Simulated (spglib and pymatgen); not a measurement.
Total pair distribution g(r) of the ideal crystal, all pairs weighted alike, broadened by a Gaussian of σ = 0.08 Å:

```
r (Å) | g(r)
      2.2 |  0.00
      2.3 |  0.05
      2.4 | ##### 0.96
      2.5 | ################### 3.49
      2.6 | ############## 2.69
      2.7 | ## 0.45
      2.8 | ### 0.57
      2.9 | #################### 3.73
      3.0 | ############################## 5.56
      3.1 | ############# 2.38
      3.2 | ### 0.51
      3.3 |  0.04
      3.4 |  0.00
      3.5 |  0.00
      3.6 |  0.00
      3.7 |  0.00
      3.8 |  0.00
      3.9 |  0.00
      4.0 |  0.00
      4.1 |  0.00
      4.2 | # 0.14
      4.3 | ####### 1.28
      4.4 | ############## 2.54
      4.5 | ######## 1.45
      4.6 | ############# 2.35
      4.7 | ############## 2.65
      4.8 | #### 0.66
      4.9 | ## 0.30
      5.0 | ########## 1.86
      5.1 | ############### 2.70
      5.2 | #### 0.82
      5.3 |  0.05
      5.4 |  0.01
      5.5 | # 0.15
      5.6 | ##### 1.00
      5.7 | ######## 1.55
      5.8 | ####### 1.38
      5.9 | ########### 1.97
      6.0 | ###### 1.05
```

**Question.** Which structure gives this pair distribution?
A. ErMn2, Fd-3m, origin choice 1 (No. 227), a = b = c = 7.1790 Å, α = β = γ = 90.00°
B. Mn3Ge, Pm-3m (No. 221), a = b = c = 3.6515 Å, α = β = γ = 90.00°
C. ErSi2, P6/mmm (No. 191), a = b = 4.0701 Å, c = 3.8615 Å, α = β = 90.00°, γ = 120.00°
D. MnB4, P2₁/c (No. 14), a = 5.4217 Å, b = 5.3266 Å, c = 5.4550 Å, α = γ = 90.00°, β = 114.82°

**Answer.** A, ErMn2, Fd-3m, origin choice 1 (No. 227), a = b = c = 7.1790 Å, α = β = γ = 90.00°

Other candidates: ErSi2, DFT-relaxed, Materials Project mp-2145; Mn3Ge, DFT-relaxed, Materials Project mp-20139; MnB4, DFT-relaxed, Materials Project mp-1106184.

Structure: Materials Project mp-571090, relaxed with DFT. Analysis: spglib and pymatgen, 0.01 Å.
